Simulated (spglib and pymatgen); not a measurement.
```yaml
crystal:
  lattice:
    - [5.45558, 0.00000, 0.00000]
    - [0.00000, 7.74744, 0.00000]
    - [0.00000, 0.00000, 5.32786]
  atoms:
    - { symbol: Tl, position: [0.04992, 0.25000, 0.98338] }
    - { symbol: Tl, position: [0.95008, 0.75000, 0.01662] }
    - { symbol: Tl, position: [0.45008, 0.75000, 0.48338] }
    - { symbol: Tl, position: [0.54992, 0.25000, 0.51662] }
    - { symbol: Ni, position: [0.00000, 0.00000, 0.50000] }
    - { symbol: Ni, position: [0.50000, 0.00000, 0.00000] }
    - { symbol: Ni, position: [0.50000, 0.50000, 0.00000] }
    - { symbol: Ni, position: [0.00000, 0.50000, 0.50000] }
    - { symbol: O, position: [0.45454, 0.25000, 0.10719] }
    - { symbol: O, position: [0.54546, 0.75000, 0.89281] }
    - { symbol: O, position: [0.04546, 0.75000, 0.60719] }
    - { symbol: O, position: [0.95454, 0.25000, 0.39281] }
    - { symbol: O, position: [0.29411, 0.05871, 0.70381] }
    - { symbol: O, position: [0.70589, 0.94129, 0.29619] }
    - { symbol: O, position: [0.20589, 0.94129, 0.20381] }
    - { symbol: O, position: [0.79411, 0.05871, 0.79619] }
    - { symbol: O, position: [0.79411, 0.44129, 0.79619] }
    - { symbol: O, position: [0.20589, 0.55871, 0.20381] }
    - { symbol: O, position: [0.70589, 0.55871, 0.29619] }
    - { symbol: O, position: [0.29411, 0.44129, 0.70381] }
```

### Question
Compute the reciprocal basis b1, b2, b3 (a_i·b_j = 2π δ_ij).

### Answer
rows in 1/Å:
```
1.1517  0.0000  0.0000
0.0000  0.8110  0.0000
0.0000  0.0000  1.1793
```

Zone volume 1.102 Å⁻³.

### Question
Reduce the Γ-centred 6×5×6 Monkhorst–Pack mesh by symmetry and time reversal: how many points are left?

### Answer
48 of 180.

Coordinates from mp-18001 of the Materials Project (computed, not measured). Analysis: spglib and pymatgen, 0.01 Å.
